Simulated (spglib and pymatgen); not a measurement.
Space group P-3m1 (No. 164); a = b = 3.903 Å, c = 6.734 Å, α = β = 90.00°, γ = 120.00°

| atom | site | symmetry | x | y | z |
|---|---|---|---|---|---|
| Sm | 2d | 3m. | 0.3333 | 0.6667 | 0.2814 |
| S | 1a | -3m. | 0.0000 | 0.0000 | 0.0000 |
| O | 2d | 3m. | 0.6667 | 0.3333 | 0.3707 |

### Question
Describe the stacking of atomic layers parallel to (110) and the surface mesh of an ideal cut.

### Answer
Surface mesh 6.734 Å × 6.760 Å, angle 90.0°, area 45.52 Å². The stacking repeats (up to a lateral shift) every 1.952 Å. Layers (atoms within 0.1 Å grouped), per mesh:

```csv
layer,height (Å),atoms,gap to next (Å)
1,0.00,O2 Sm2 S,1.95
```

Structure: Materials Project mp-5598, relaxed with DFT. (spglib and pymatgen; tolerance 0.01 Å.)
